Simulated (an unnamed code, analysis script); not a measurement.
# CrB2: how near to magnetism

Wanted: E(M), the field that holds each moment, and the spin susceptibility of CrB2.

Method: PBE, PAW set soft_2, in the unnamed code.

## (1) The structure

It takes space group P6/mmm (No. 191, hexagonal). The conventional cell has a = 2.970 Å, b = 2.970 Å, c = 3.070 Å, α = 90.00°, β = 90.00°, γ = 120.00°. Nearest to Cr lie 12 B at 2.30 Å. Nearest to B lie 3 B at 1.71 Å and 6 Cr at 2.30 Å. Farther neighbours are not listed.

## (2) The collinear state

A collinear run comes first: it shows whether moments survive, and how large they are.

Contents of input.yaml:

```yaml
crystal:
  lattice:
    - [2.97, 0.0, 0.0]
    - [-1.485, 2.5720954492, 0.0]
    - [0.0, 0.0, 3.07]
  atoms:
    - { symbol: Cr, position: [0.0, 0.0, 0.0], spin: 2.5 }
    - { symbol: B, position: [0.3333333333, 0.6666666667, 0.5] }
    - { symbol: B, position: [0.6666666667, 0.3333333333, 0.5] }
magnetization:
  spin_polarized: true
kpoints:
  mp_grid: { grid: [14, 14, 12] }
hamiltonian:
  xc: pbe
scf:
  occupations: { method: fermi_dirac, width: 0.05 }
  max_iter: 120
  convergence: { dr2_threshold: 1.0e-08 }
output:
  write_density: true
  write_potential: true
  elf: true
  volumetric_format: npy
```

The run is started by

```console
dft run input.yaml --threads 1 --pin off --max-ram 2560MiB --backend cpu --events-out ev --progress --plain --runs-dir out
```

Numbers of over 12 decimals in the logs are rounded to 6 here.

Output:

```text
Engine: dft, aarch64-unknown-linux-gnu
Pseudopotentials: kind: paw
Pseudopotential: Cr, paw, valence charge 14, recommended cutoff 420 eV (normal), Cr.paw
Pseudopotential: B, paw, valence charge 3, recommended cutoff 420 eV (normal), B.paw
Functional definition: PBE
  parameter kappa = 0.804
  parameter beta = 0.066725
  exchange = pbe_x(kappa = kappa, mu = beta*pi^2/3)
  correlation = pbe_c(beta = beta)
Crystal: 3 atoms, lattice volume = 23.452 Å³
Basis set: ecut = 420 eV, 443 PW (Γ)
Bands: 16, of which v1, the nominal top of the filled ones, is band 10 counted from 1 (9 counted from 0)
Symmetry: 24 space group operations
Space group: P6/mmm (ITA 191), of the structure as read, at distance tolerance 2.9e-5 Å
Magnetic group: BNS 191.233 (UNI 1463), of the structure as read, at distance tolerance 2.9e-5 Å
k-points: 168 of 2352
Non-local potential: Cr, projectors of the file, l = 0: 3, l = 1: 2, l = 2: 3, l = 3: 1
Non-local potential: B, projectors of the file, l = 0: 2, l = 1: 2, l = 2: 1
PAW form: soft (Blöchl's): semilocal exchange-correlation on the pseudo side does not see the compensation charge
PAW one-centre angular grid: Cr, 590 points (default); XC on 64 Gauss nodes
PAW one-centre angular grid: B, 110 points (default); XC on 64 Gauss nodes
Initial density: superposition of atomic densities (chi_scale 0.1, normalization cell)
Starting moments: Σ|m| = 2.5 μB on 1 of 3 sites
Initial wavefunctions: pseudopotential atomic-orbital guess
Functional: x = pbe(κ = 0.804, μ = 0.219515), c = pbe(β = 0.066725)
SCF iter   1: F=—  HF=-3696.117697 eV  |F-HF|=—  |Δ(HF+E_count)|=         —  Δρ=2.37e-1 (↑2.37e-1 ↓6.25e-2)  dr2=2.15e1  dr2_m=2.69e0  M=0.477 μB ∫|m|=0.495 μB  β_m=0.30  ethr=3.10e-3  ⟨swp⟩=4.1  Hψ=23157  notcnv=0
Mixer restart at iter 1: flushing history
preconditioner: auto → none  [metal: Δε(μ)=0.008 eV  Ē_g=10.905 eV  σ=0.050 eV  W_gap=0.04  n_scr=8 (ndim 8)  ℏωp=26.6 eV  f_vac=0.000  D(μ)=1.81/eV (n_scr^D=20)  sad-step TF]
SCF iter   2: F=—  HF=-3692.154342 eV  |F-HF|=—  |Δ(HF+E_count)|=    3.96e0  Δρ=1.12e-1 (↑1.12e-1 ↓4.08e-2)  dr2=5.84e0  dr2_m=6.87e-1  M=0.788 μB ∫|m|=0.803 μB  β_m=0.43  ethr=3.10e-3  ⟨swp⟩=3.0  Hψ=14546  notcnv=0  defer=150
SCF iter   3: F=—  HF=-3690.220331 eV  |F-HF|=—  |Δ(HF+E_count)|=    1.93e0  Δρ=4.51e-2 (↑4.51e-2 ↓1.46e-2)  dr2=2.04e-1  dr2_m=1.34e-1  M=1.365 μB ∫|m|=1.452 μB  β_m=0.52  ethr=3.10e-3  ⟨swp⟩=3.1  Hψ=12677  notcnv=0  defer=127
SCF iter   4: F=—  HF=-3690.485055 eV  |F-HF|=—  |Δ(HF+E_count)|=   2.65e-1  Δρ=2.17e-2 (↑2.17e-2 ↓7.57e-3)  dr2=1.53e-1  dr2_m=1.62e-2  M=1.361 μB ∫|m|=1.470 μB  β_m=0.51  ethr=1.02e-3  ⟨swp⟩=2.3  Hψ=12782  notcnv=0  defer=208
SCF iter   5: F=—  HF=-3690.575513 eV  |F-HF|=—  |Δ(HF+E_count)|=   9.05e-2  Δρ=6.17e-3 (↑4.37e-3 ↓6.17e-3)  dr2=7.97e-3  dr2_m=4.05e-3  M=1.294 μB ∫|m|=1.396 μB  β_m=0.76  ethr=7.66e-4  ⟨swp⟩=3.0  Hψ=9989  notcnv=0  defer=210
SCF iter   6: F=—  HF=-3690.598033 eV  |F-HF|=—  |Δ(HF+E_count)|=   2.25e-2  Δρ=1.63e-3 (↑1.63e-3 ↓1.51e-3)  dr2=1.74e-3  dr2_m=8.10e-5  M=1.244 μB ∫|m|=1.336 μB  β_m=0.68  ethr=3.98e-5  ⟨swp⟩=2.4  Hψ=12435  notcnv=0  defer=221
SCF iter   7: F=—  HF=-3690.597711 eV  |F-HF|=—  |Δ(HF+E_count)|=   3.22e-4  Δρ=1.09e-3 (↑9.43e-4 ↓1.09e-3)  dr2=2.10e-5  dr2_m=2.10e-4  M=1.232 μB ∫|m|=1.321 μB  β_m=0.84  ethr=8.70e-6  ⟨swp⟩=2.3  Hψ=7235  notcnv=0  defer=222
SCF iter   8: F=—  HF=-3690.597724 eV  |F-HF|=—  |Δ(HF+E_count)|=   1.32e-5  Δρ=4.89e-4 (↑3.46e-4 ↓4.89e-4)  dr2=6.18e-6  dr2_m=3.67e-5  M=1.222 μB ∫|m|=1.308 μB  β_m=0.90  ethr=1.05e-7  ⟨swp⟩=2.0  Hψ=7448  notcnv=0  defer=222
SCF iter   9: F=—  HF=-3690.597727 eV  |F-HF|=—  |Δ(HF+E_count)|=   3.01e-6  Δρ=1.19e-4 (↑9.95e-5 ↓1.19e-4)  dr2=1.85e-7  dr2_m=2.51e-6  M=1.218 μB ∫|m|=1.302 μB  β_m=0.95  ethr=3.09e-8  ⟨swp⟩=2.2  Hψ=7668  notcnv=0  defer=222
SCF iter  10: F=—  HF=-3690.597727 eV  |F-HF|=—  |Δ(HF+E_count)|=   2.49e-7  Δρ=1.55e-5 (↑7.29e-6 ↓1.55e-5)  dr2=1.02e-7  dr2_m=6.14e-9  M=1.217 μB ∫|m|=1.301 μB  β_m=0.89  ethr=9.26e-10  ⟨swp⟩=2.0  Hψ=8717  notcnv=0  defer=222
SCF iter  11: F=—  HF=-3690.597727 eV  |F-HF|=—  |Δ(HF+E_count)|=   3.51e-9  Δρ=6.43e-6 (↑6.43e-6 ↓1.01e-6)  dr2=1.02e-8  dr2_m=2.23e-9  M=1.217 μB ∫|m|=1.301 μB  β_m=0.87  ethr=5.10e-10  ⟨swp⟩=2.5  Hψ=8543  notcnv=0  defer=222
SCF iter  12: F=—  HF=-3690.597727 eV  |F-HF|=—  |Δ(HF+E_count)|=  3.65e-10  Δρ=2.39e-6 (↑2.39e-6 ↓3.04e-7)  dr2=1.67e-9  dr2_m=2.87e-10  M=1.217 μB ∫|m|=1.301 μB  β_m=0.92  ethr=5.11e-11  ⟨swp⟩=1.5  Hψ=5669  notcnv=0  defer=222
SCF iter  13: F=-3690.597727 eV  HF=-3690.597727 eV  |F-HF|=1.15e-10  |Δ(HF+E_count)|=  1.05e-10  Δρ=5.68e-7 (↑5.68e-7 ↓1.74e-7)  dr2=1.20e-10  dr2_m=9.20e-12  M=1.217 μB ∫|m|=1.301 μB  ethr=8.34e-12  ⟨swp⟩=3.6  Hψ=17398  notcnv=0
SCF 1 converged in 13 iterations: F = -3690.597727 eV  dr2 = 1.20e-10
  greatest PAW one-centre occupation: 1.000 electrons in one spin orbital (limit 2), on the Cr atom at site 0 (counted from 0), in its partial waves of l = 0
SCF converged after 13 iterations
Magnetization: 1.2169 μB (10.6085 up, 9.3915 down)
Absolute magnetization: 1.3010 μB (∫|ρ↑−ρ↓|, with the PAW one-centre terms)
Spin contamination: 0.0162 ħ² per cell (⟨S²⟩ above its minimum at these occupations)
Per-site moments (μB) at R_I (Å): [(1.150197, 0.949335), (-0.011694, 0.707326), (-0.011694, 0.707326)]
Free energy (F): -3690.597727 eV
Harris-Foulkes:  -3690.597727 eV  (|F-HF|=1.15e-10)
Internal energy: -3690.580271 eV  (E = F + TS)
E sigma→0 (E₀):  -3690.588999 eV
Entropy (-TS):   -0.017456 eV (-5.819 meV/atom)
Fermi energy:    16.470462 eV
--- Per-component energies (eV) ---
  E_band       = -138.860320
  E_kinetic    = 445.350682
  E_local      = -1464.102104  (includes V_loc(G=0)·N_el)
  E_nonlocal   = 102.125469
  E_hartree    = 640.380047
  E_xc         = -205.740528
  E_vxc        = -256.880310  (∫ρ·V_xc dr)
  E_paw        = -1353.240510  (= ΣΔE_a)
  E_vpaw       = -246.114003  (= ΣTr[D̂ρ^β])
  E_aug_tail   = 0.000403  (compensation charges beyond the density's cutoff)
  E_ewald      = -1855.353730
  E_smearing   = -0.017456  (= −TS)
  E_closure    = -0.000000  (closes the sum)
  Σ components = -3690.597727   (vs F -3690.597727, Δ=0.00e0)
--- Band table (eV; the first three rows and the last of 336) ---
  k-point 0 ↑: bands = [... 6 lower, 12.6377, 12.7592, 13.6957, 16.0628, 16.0628, 18.5495, 18.5495, 21.7277, ... 2 higher]
  k-point 1 ↑: bands = [... 6 lower, 12.7134, 12.7134, 14.0968, 15.9140, 15.9140, 18.4148, 18.4148, 22.0002, ... 2 higher]
  k-point 2 ↑: bands = [... 6 lower, 12.9377, 12.9377, 14.6206, 15.5559, 15.5559, 18.0311, 18.0311, 22.7167, ... 2 higher]
  k-point 167 ↓: bands = [... 6 lower, 9.8294, 12.2328, 12.3718, 18.0934, 18.9619, 19.1769, 19.3063, 19.7582, ... 2 higher]
```

Run time: 11 s. Hardware: 1 thread of Arm Neoverse V2, shared host; peak memory 0.37 GiB.

Spin moment in the atom's sphere by atom:

| atom | spin moment in the atom's sphere (μB) |
| --- | --- |
| Cr1 | 1.15 |
| B2 | -0.01 |
| B3 | -0.01 |

Tables count atoms from 1; parts of the log count from 0.

The run ends ferromagnetic, with a net moment of 1.22 μB a cell. With one Cr atom carrying the moment, parallel order of its images is forced by the cell, not found.

Spin density in the ab plane at fractional z = 0.500, with atoms of B within 0.2 Å of it.

Ten even steps from '_' (-5.76 × 1e-3 e/Å³) to '@' (8.60 × 1e-3 e/Å³):
```
%%**--..______________..--**%%
++--::________________::--++**
::..__________________..::----
..________....________....::..
________..::..________________
________....__________________
______________________________
______________________________
____________________....______
__________________..::..______
....::....________....________
::----::..__________________..
++**++--::________________::--
%%%%**--..______________..--**
@@%%++::..____________..::++%%
```
Columns run along a (3.0 Å), rows up along b (3.0 Å). Atoms in or near the plane, at fractional coordinates: B at (0.33, 0.67), B at (0.67, 0.33).

Valence density in the ab plane at fractional z = 0.500, with atoms of B within 0.2 Å of it. It is the smooth field of the valence electrons, not physical close to the nuclei.

Values in e/Å³, 15 rows by 15 columns:
```
0.21 0.23 0.29 0.38 0.51 0.67 0.81 0.87 0.81 0.67 0.51 0.38 0.29 0.23 0.21
0.25 0.29 0.36 0.48 0.63 0.78 0.86 0.86 0.78 0.63 0.48 0.36 0.29 0.25 0.23
0.32 0.38 0.48 0.62 0.73 0.74 0.71 0.74 0.73 0.62 0.48 0.38 0.32 0.29 0.29
0.43 0.51 0.63 0.73 0.65 0.44 0.44 0.65 0.73 0.63 0.51 0.43 0.38 0.36 0.38
0.57 0.67 0.78 0.74 0.44 0.23 0.44 0.74 0.78 0.67 0.57 0.51 0.48 0.48 0.51
0.72 0.81 0.86 0.71 0.44 0.44 0.71 0.86 0.81 0.72 0.67 0.63 0.62 0.63 0.67
0.83 0.87 0.86 0.74 0.65 0.74 0.86 0.87 0.83 0.81 0.78 0.73 0.73 0.78 0.81
0.83 0.81 0.78 0.73 0.73 0.78 0.81 0.83 0.87 0.86 0.74 0.65 0.74 0.86 0.87
0.72 0.67 0.63 0.62 0.63 0.67 0.72 0.81 0.86 0.71 0.44 0.44 0.71 0.86 0.81
0.57 0.51 0.48 0.48 0.51 0.57 0.67 0.78 0.74 0.44 0.23 0.44 0.74 0.78 0.67
0.43 0.38 0.36 0.38 0.43 0.51 0.63 0.73 0.65 0.44 0.44 0.65 0.73 0.63 0.51
0.32 0.29 0.29 0.32 0.38 0.48 0.62 0.73 0.74 0.71 0.74 0.73 0.62 0.48 0.38
0.25 0.23 0.25 0.29 0.36 0.48 0.63 0.78 0.86 0.86 0.78 0.63 0.48 0.36 0.29
0.21 0.21 0.23 0.29 0.38 0.51 0.67 0.81 0.87 0.81 0.67 0.51 0.38 0.29 0.23
0.20 0.21 0.25 0.32 0.43 0.57 0.72 0.83 0.83 0.72 0.57 0.43 0.32 0.25 0.21
```
Columns run along a (3.0 Å), rows up along b (3.0 Å). Atoms in or near the plane, at fractional coordinates: B at (0.33, 0.67), B at (0.67, 0.33).

ELF in the ab plane at fractional z = 0.500, with atoms of B within 0.2 Å of it. It is the smooth field of the valence electrons, not physical close to the nuclei.

Ten even steps from '_' (0.00) to '@' (0.85):
```
..::--++##%%@@@@@@%%##++--::..
::--++**####****####**++--::::
==++****==::..::==****++==----
**####==..____..==####**++++++
%%%%##::______::##%%%%##****##
@@@@**..____::**@@@@%%##**##%%
@@@@**::..::**@@@@@@##====##@@
@@@@##====##@@@@@@**::..::**@@
@@%%##**##%%@@@@**::____..**@@
%%##****##%%%%##::______::##%%
**++++++**####==..____..==####
==----==++****==::..::==****++
::::::--++**####****####**++--
....::--++##%%@@@@@@%%##++--::
....::==**%%@@@@@@@@%%**==::..
```
Columns run along a (3.0 Å), rows up along b (3.0 Å). Atoms in or near the plane, at fractional coordinates: B at (0.33, 0.67), B at (0.67, 0.33).

## (3) Mesh refined

Levels at the Fermi energy are partly filled, so moments and energy differences can hang on the k-mesh, and the state is solved again on a denser one.

input.yaml, the sections that differ from step 2:

```yaml
crystal:
  lattice:
    - [2.97, 0.0, 0.0]
    - [-1.485, 2.5720954492, 0.0]
    - [0.0, 0.0, 3.07]
  atoms:
    - { symbol: Cr, position: [0.0, 0.0, 0.0], spin: 1.15 }
    - { symbol: B, position: [0.3333333333, 0.6666666667, 0.5] }
    - { symbol: B, position: [0.6666666667, 0.3333333333, 0.5] }
kpoints:
  mp_grid: { grid: [15, 15, 13] }
basis:
  ecutwfc: 420.0
checkpoint:
  read: start
  write: ck
  compress: false
  write_wavefunctions: false
  write_every: 100000
# magnetization, hamiltonian, scf: as in step 2
# output: removed
```

The run is started by

```console
dft run input.yaml --threads 2 --pin off --max-ram 5120MiB --backend cpu --events-out ev --progress --plain --runs-dir out
```

Output:

```text
[...]
Magnetization: 1.1922 μB (10.5961 up, 9.4039 down)
Absolute magnetization: 1.2744 μB (∫|ρ↑−ρ↓|, with the PAW one-centre terms)
[...]
Per-site moments (μB) at R_I (Å): [(1.126824, 0.949335), (-0.011419, 0.707326), (-0.011419, 0.707326)]
Free energy (F): -3690.597596 eV
[...]
Internal energy: -3690.580076 eV  (E = F + TS)
E sigma→0 (E₀):  -3690.588836 eV
Entropy (-TS):   -0.017521 eV (-5.840 meV/atom)
Fermi energy:    16.475015 eV
[...]
[key lines of the parts left out:]
SCF converged after 8 iterations
```

Elapsed: 3.9 s, on 2 threads; peak memory 0.37 GiB; 7.3 s of CPU time.

Spin moment in the atom's sphere by atom:

| atom | spin moment in the atom's sphere (μB) |
| --- | --- |
| Cr1 | 1.13 |
| B2 | -0.01 |
| B3 | -0.01 |

The run ends ferromagnetic, with a net moment of 1.19 μB a cell, against 1.22 μB on the first mesh.

## (4) Without spin

The state without spin is the zero of E(M).

input.yaml, the sections that differ from step 3:

```yaml
crystal:
  lattice:
    - [2.97, 0.0, 0.0]
    - [-1.485, 2.5720954492, 0.0]
    - [0.0, 0.0, 3.07]
  atoms:
    - { symbol: Cr, position: [0.0, 0.0, 0.0] }
    - { symbol: B, position: [0.3333333333, 0.6666666667, 0.5] }
    - { symbol: B, position: [0.6666666667, 0.3333333333, 0.5] }
# kpoints, hamiltonian, scf, basis: as in step 3
# magnetization: removed
# checkpoint: removed
```

The run is started by

```console
dft run input.yaml --threads 1 --pin off --max-ram 2560MiB --backend cpu --events-out ev --progress --plain --runs-dir out
```

Output:

```text
[...]
Crystal: 3 atoms, lattice volume = 23.452 Å³
Basis set: ecut = 420 eV, 443 PW (Γ)
Bands: 14, of which v1, the nominal top of the filled ones, is band 10 counted from 1 (9 counted from 0)
Symmetry: 24 space group operations
[...]
k-points: 189 of 2925
[...]
SCF iter   1: F=—  HF=-3690.521020 eV  |F-HF|=—  |Δ(HF+E_count)|=         —  Δρ=3.18e-3  dr2=1.10e-3  ethr=1.77e-3  ⟨swp⟩=3.8  Hψ=11689  notcnv=0
[...]
SCF iter   6: F=-3690.521198 eV  HF=-3690.521198 eV  |F-HF|=6.03e-10  |Δ(HF+E_count)|=   1.38e-7  Δρ=5.08e-6  dr2=2.96e-9  ethr=5.00e-11  ⟨swp⟩=2.3  Hψ=5417  notcnv=0
SCF 1 converged in 6 iterations: F = -3690.521198 eV  dr2 = 2.96e-9
[...]
SCF converged after 6 iterations
Free energy (F): -3690.521198 eV
[...]
Internal energy: -3690.499208 eV  (E = F + TS)
E sigma→0 (E₀):  -3690.510203 eV
Entropy (-TS):   -0.021990 eV (-7.330 meV/atom)
Fermi energy:    16.645758 eV
[...]
```

It took 2.2 s on 1 thread; peak memory 0.32 GiB.

The free collinear run lies 76.4 meV below it.

## (5) Without spin, levels printed

Edit input.yaml of step 4 so:

```diff
@@ -19 +19,3 @@
   ecutwfc: 420.0
+output:
+  eigenvalues: true
```

Output:

```text
[...]
Crystal: 3 atoms, lattice volume = 23.452 Å³
Basis set: ecut = 420 eV, 443 PW (Γ)
Bands: 14, of which v1, the nominal top of the filled ones, is band 10 counted from 1 (9 counted from 0)
Symmetry: 24 space group operations
[...]
k-points: 189 of 2925
[...]
Fermi energy:    16.645758 eV
[...]
--- Band table (eV; the first three rows and the last of 189) ---
  k-point 0: bands = [... 6 lower, 12.8455, 13.2724, 13.7081, 16.3401, 16.3401, 18.8239, 18.8239, 21.7456]
  k-point 1: bands = [... 6 lower, 12.9114, 12.9114, 14.3277, 16.2045, 16.2045, 18.7047, 18.7047, 21.9862]
  k-point 2: bands = [... 6 lower, 13.1073, 13.1073, 14.9736, 15.8718, 15.8718, 18.3627, 18.3627, 22.6249]
  k-point 188: bands = [... 6 lower, 9.6880, 12.1861, 12.1861, 16.9185, 18.5552, 18.5552, 19.0147, 19.0147]
[key lines of the parts left out:]
SCF converged after 6 iterations
Free energy (F): -3690.521198 eV
```

Run time: 2.2 s. Hardware: 1 thread; peak memory 0.31 GiB.

## (6) Total moment fixed at 0.172 μB

Two Fermi levels, one a spin, hold the total moment exactly, which reaches states that a free run would leave.

input.yaml, the sections that differ from step 5:

```yaml
crystal:
  lattice:
    - [2.97, 0.0, 0.0]
    - [-1.485, 2.5720954492, 0.0]
    - [0.0, 0.0, 3.07]
  atoms:
    - { symbol: Cr, position: [0.0, 0.0, 0.0], spin: 0.172 }
    - { symbol: B, position: [0.3333333333, 0.6666666667, 0.5] }
    - { symbol: B, position: [0.6666666667, 0.3333333333, 0.5] }
magnetization:
  spin_polarized: true
  initial_magnetization: 0.172
  spin_locking: { lock_magnetization: hard }
# kpoints, hamiltonian, scf, basis: as in step 5
# output: removed
```

Output:

```text
[...]
Crystal: 3 atoms, lattice volume = 23.452 Å³
Basis set: ecut = 420 eV, 443 PW (Γ)
Bands: 15, of which v1, the nominal top of the filled ones, is band 10 counted from 1 (9 counted from 0)
Symmetry: 24 space group operations
[...]
k-points: 189 of 2925
[...]
Starting moments: Σ|m| = 0.172 μB on 1 of 3 sites
[...]
SCF iter   1: F=—  HF=-3695.578131 eV  |F-HF|=—  |Δ(HF+E_count)|=         —  Δρ=1.37e-1 (↑1.37e-1 ↓1.35e-1)  dr2=2.25e1  dr2_m=3.32e-4  M=0.172 μB ∫|m|=0.172 μB  β_m=0.30  ethr=3.10e-3  ⟨swp⟩=3.9  Hψ=24914  notcnv=0
[...]
SCF iter  12: F=-3690.528429 eV  HF=-3690.528429 eV  |F-HF|=6.66e-10  |Δ(HF+E_count)|=  2.57e-10  Δρ=9.07e-7 (↑7.98e-7 ↓9.07e-7)  dr2=7.24e-10  dr2_m=1.21e-12  M=0.172 μB ∫|m|=0.198 μB  ethr=1.41e-11  ⟨swp⟩=1.0  Hψ=14165  notcnv=0
SCF 1 converged in 12 iterations: F = -3690.528429 eV  dr2 = 7.24e-10
[...]
SCF converged after 12 iterations
Stability checked in part: among states of this total moment the steps that led to this state did not find it unstable. No probe was made; neither looks for a lower state of another moment (fixed_total_moment; see scf.lower_state_search)
Magnetization: 0.1720 μB (10.0860 up, 9.9140 down)
Absolute magnetization: 0.2042 μB (∫|ρ↑−ρ↓|, with the PAW one-centre terms)
[...]
Per-site moments (μB) at R_I (Å): [(0.158721, 0.949335), (4.022285102953019e-5, 0.707326), (4.0222851029533765e-5, 0.707326)]
Free energy (F): -3690.528429 eV
[...]
Internal energy: -3690.506398 eV  (E = F + TS)
E sigma→0 (E₀):  -3690.517414 eV
Entropy (-TS):   -0.022030 eV (-7.343 meV/atom)
Fermi energy:    16.632286 (↑ 16.555479, ↓ 16.709094) eV
[...]
```

It took 9.6 s on 1 thread; peak memory 0.37 GiB.

The energy is -7.23 meV from the state without spin, and the largest site carries 0.159 μB.

## (7) Total moment fixed at 0.344 μB

input.yaml, the sections that differ from step 6:

```yaml
crystal:
  lattice:
    - [2.97, 0.0, 0.0]
    - [-1.485, 2.5720954492, 0.0]
    - [0.0, 0.0, 3.07]
  atoms:
    - { symbol: Cr, position: [0.0, 0.0, 0.0], spin: 0.344 }
    - { symbol: B, position: [0.3333333333, 0.6666666667, 0.5] }
    - { symbol: B, position: [0.6666666667, 0.3333333333, 0.5] }
magnetization:
  spin_polarized: true
  initial_magnetization: 0.344
  spin_locking: { lock_magnetization: hard }
# kpoints, hamiltonian, scf, basis: as in step 6
```

Output:

```text
[...]
Crystal: 3 atoms, lattice volume = 23.452 Å³
Basis set: ecut = 420 eV, 443 PW (Γ)
Bands: 15, of which v1, the nominal top of the filled ones, is band 10 counted from 1 (9 counted from 0)
Symmetry: 24 space group operations
[...]
k-points: 189 of 2925
[...]
Starting moments: Σ|m| = 0.344 μB on 1 of 3 sites
[...]
Absolute magnetization: 0.3661 μB (∫|ρ↑−ρ↓|, with the PAW one-centre terms)
[...]
Per-site moments (μB) at R_I (Å): [(0.318117, 0.949335), (-0.000311318, 0.707326), (-0.000311318, 0.707326)]
Free energy (F): -3690.544751 eV
[...]
Internal energy: -3690.524042 eV  (E = F + TS)
E sigma→0 (E₀):  -3690.534397 eV
Entropy (-TS):   -0.020709 eV (-6.903 meV/atom)
Fermi energy:    16.605496 (↑ 16.499771, ↓ 16.711220) eV
[...]
[key lines of the parts left out:]
SCF converged after 12 iterations
Magnetization: 0.3440 μB (10.1720 up, 9.8280 down)
```

It took 9.3 s on 1 thread; peak memory 0.37 GiB.

The energy is -23.6 meV from the state without spin, and the largest site carries 0.318 μB.

[end of part 1 of 2]

[Logs and program files are shortened in this print: banners, set-up blocks, solver, clock and traceback lines can be left out without a mark of their own.]

[Logs are printed without paths, hosts, clocks, repeated set-up lines and the standing remarks that a program may print on its own settings, such as how far it seeks lower states.]

[Hosts, paths, dates, database ids (printed as entryN), source tags and the programs' standing remarks are cut or masked in the printed files.]
